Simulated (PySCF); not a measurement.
Gas-phase reaction: 3 H₃SiCCH = c-Si₃H₆ + C₆H₆

Energies from PySCF (xtb for GFN2), thermal terms from the rigid-rotor harmonic-oscillator model, ideal gas at 1 bar. † marks an energy on the PBE0/def2-TZVP geometry and frequencies; other levels use their own. MP2 freezes the core. 6-31G* has spherical d functions here. All species are closed-shell singlets. c-Si₃H₆: computed as isolated molecules; such fragments, hydroxides, amides, oligomers or adducts are transient or little studied in the gas. MP2 isn't extrapolated to the basis-set limit; its ΔH°(298 K) is -391.7 kJ in def2-SVP and -358.9 kJ in def2-TZVPP. The harmonic model lacks anharmonicity and excited electronic states, which grow with temperature; levels with a mode under 35 cm⁻¹ are left out.

```
level               ΔE electronic, kJ  ΔH°(298 K), kJ  ΔS°(298 K), J/K  ΔG°(600 K), kJ
------------------  -----------------  --------------  ---------------  --------------
GFN2-xTB                         -321            -282             -229            -141
HF/6-31G*                        -367            -325             -232            -183
MP2/def2-SVP†                    -432            -392             -229            -252
LDA/def2-TZVP†                   -610            -569             -229            -430
ωB97M-V/def2-TZVP†               -417            -376             -229            -236
ωB97X-V/def2-TZVP†               -450            -409             -229            -270
```
ΔH° is lowest at LDA/def2-TZVP† and highest at GFN2-xTB. No reference value is set beside these.
